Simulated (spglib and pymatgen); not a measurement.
Space group Imma (No. 74); a = 5.3037 Å, b = 5.3515 Å, c = 7.3260 Å, α = β = γ = 90.00°

```csv
atom,site,symmetry,x,y,z
Lu,4e,mm2,0.0000,0.7500,0.1224
Al,4b,2/m..,0.0000,0.0000,0.5000
Cu,4c,.2/m.,0.2500,0.2500,0.2500
```

The cell is strained by +2 % along [010]; perpendicular directions and fractional coordinates are kept.

Q: Which space group has the crystal after this change?

A: Orthorhombic, point group mmm (order 8, from 8), Pearson symbol oI12. Sites in one of the equivalent settings:

Space group Imma (No. 74); a = 5.3037 Å, b = 5.4585 Å, c = 7.3260 Å, α = β = γ = 90.00°

| atom | site | symmetry | x | y | z |
|---|---|---|---|---|---|
| Lu | 4e | mm2 | 0.0000 | 0.7500 | 0.1224 |
| Al | 4b | 2/m.. | 0.0000 | 0.0000 | 0.5000 |
| Cu | 4c | .2/m. | 0.2500 | 0.2500 | 0.2500 |

The structure is the DFT-relaxed one (GGA, GGA+U or r2SCAN) of Materials Project entry mp-1222329. Worked out with spglib and pymatgen to 0.01 Å.
